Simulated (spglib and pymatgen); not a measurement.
```cif
data_As4Cr4O16
_chemical_formula_sum 'Cr4 As4 O16'
_space_group_name_H-M_alt 'Pnma'
_space_group_IT_number 62
_space_group_name_Hall '-P 2ac 2n'
_cell_length_a 9.01172
_cell_length_b 6.26397
_cell_length_c 4.76871
_cell_angle_alpha 90.000
_cell_angle_beta 90.000
_cell_angle_gamma 90.000
loop_
_space_group_symop_operation_xyz
  'x, y, z'
  '-x, -y, -z'
  '-x+1/2, -y, z+1/2'
  'x+1/2, y, -z+1/2'
  'x+1/2, -y+1/2, -z+1/2'
  '-x+1/2, y+1/2, z+1/2'
  '-x, y+1/2, -z'
  'x, -y+1/2, z'
loop_
_atom_site_label
_atom_site_type_symbol
_atom_site_symmetry_multiplicity
_atom_site_Wyckoff_symbol
_atom_site_fract_x
_atom_site_fract_y
_atom_site_fract_z
_atom_site_occupancy
Cr1 Cr 4 a 0.00000 0.00000 0.00000 1
As1 As 4 c 0.18188 0.25000 0.52241 1
O1 O 8 d 0.12619 0.02245 0.67414 1
O2 O 4 c 0.11392 0.25000 0.18250 1
O3 O 4 c 0.12818 0.75000 0.09128 1
```

Problem. Do the factor-group analysis of the Γ-point phonons.

Solution. Point group mmm, 24 atoms in the primitive cell, 72 modes. Γ = 9Ag + 6B1g + 9B2g + 6B3g + 9Au + 12B1u + 9B2u + 12B3u. Acoustic: B1u + B2u + B3u. IR active: 11B1u + 8B2u + 11B3u. Raman active: 9Ag + 6B1g + 9B2g + 6B3g. Silent: 9Au. (Labels as in phonopy's character tables, standard setting.)

Coordinates from mp-19077 of the Materials Project (computed, not measured). Analysis: spglib and pymatgen, 0.01 Å.
